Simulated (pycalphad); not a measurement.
**Effect of Zn content in Cu-Zn**

All values are pycalphad results on the COST 507 light-alloy database (1999) (1 atm), not direct measurements. No gas phase is included, though pure Zn would boil below 1297 K. The data set is of 1999 and partly superseded. Amounts are mole fractions of atoms. Kinetics are ignored, which matters at the lower temperatures.

```json
[
 {"alloy": "Cu-14.9Zn (at.%)", "liquidus (K)": "[?]", "first solid": "FCC_A1", "solidus (K)": "[?]", "phases at 490 K": "FCC_A1 1.00"},
 {"alloy": "Cu-29.8Zn (at.%)", "liquidus (K)": "1220", "first solid": "FCC_A1", "solidus (K)": "1189", "phases at 490 K": "FCC_A1 1.00"},
 {"alloy": "Cu-59.6Zn (at.%)", "liquidus (K)": "1108", "first solid": "CUZN_GAMMA", "solidus (K)": "1106", "phases at 490 K": "CUZN_GAMMA 1.00"},
 {"alloy": "Cu-89.4Zn (at.%)", "liquidus (K)": "861", "first solid": "HCP_A3", "solidus (K)": "694", "phases at 490 K": "HCP_A3 0.74, HCP_ZN 0.26"}
]
```

Question: Some entries are withheld; supply them.

Answer: 
- Cu-14.9Zn (at.%), liquidus (K): 1297
- Cu-14.9Zn (at.%), solidus (K): 1279

Database names, with the compositions (at.%) that they take in these runs: CUZN_GAMMA: Zn 60 Cu 39. FCC_A1 is fcc; HCP_A3 is hcp; HCP_ZN is hcp (Zn). In Cu-Zn the hcp model also describes the ε phase near CuZn₄.
